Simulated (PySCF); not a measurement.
C2H8O2Si, SMILES CCO[SiH2]O. Geometry optimised at r2SCAN-D4/def2-SVP. One conformer was computed; it need not be the lowest.

**Question.** Give the equilibrium geometry at r2SCAN-D4/def2-SVP (PySCF confirms it by a frequency run) as a Z-matrix. (An estimate is asked for; the answer gives what the named calculation found.)

**Answer.** This is not unique; one that fits is 
```
O
C 1 1.4215
H 2 1.1075 1 109.89
H 2 1.1089 3 106.86 1 119.43
C 2 1.5126 3 110.44 4 120.03
H 5 1.1007 2 110.41 3 -179.07
H 5 1.1008 6 108.06 2 120.78
H 5 1.1011 6 108.63 7 117.62
Si 1 1.6610 2 123.39 3 65.35
O 9 1.6635 1 112.97 2 -65.12
H 10 0.9645 9 116.33 1 -67.59
H 9 1.4874 1 104.21 2 173.17
H 9 1.4878 12 113.16 1 120.19
```
Charge 0, spin multiplicity 1.
